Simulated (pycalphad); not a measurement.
## Phase fractions of Al-17.15W (at.%)

CALPHAD calculation (pycalphad, COST 507 light-alloy database (1999)), 1 atm. The database dates from 1999; later assessments differ in places, in temperatures and in the compounds included. Amounts are mole fractions of atoms. Diffusion is slow at the low end, where real alloys seldom reach equilibrium.

| T (°C) | liquid | AL4W | AL5W |
|---|---|---|---|
| 1377 | 1.000 | - | - |
| 1277 | 0.209 | 0.791 | - |
| 1177 | 0.165 | 0.835 | - |
| 1077 | 0.152 | 0.848 | - |
| 977 | 0.147 | 0.853 | - |
| 877 | 0.144 | 0.856 | - |
| 777 | - | 0.145 | 0.855 |
| 677 | - | 0.145 | 0.855 |
| 577 | - | 0.145 | 0.855 |
| 477 | - | 0.145 | 0.855 |
| 377 | - | 0.145 | 0.855 |
| 277 | - | 0.145 | 0.855 |

Database names, with the compositions (at.%) that they take in these runs: AL4W: Al 80 W 20; AL5W: Al 83 W 17.
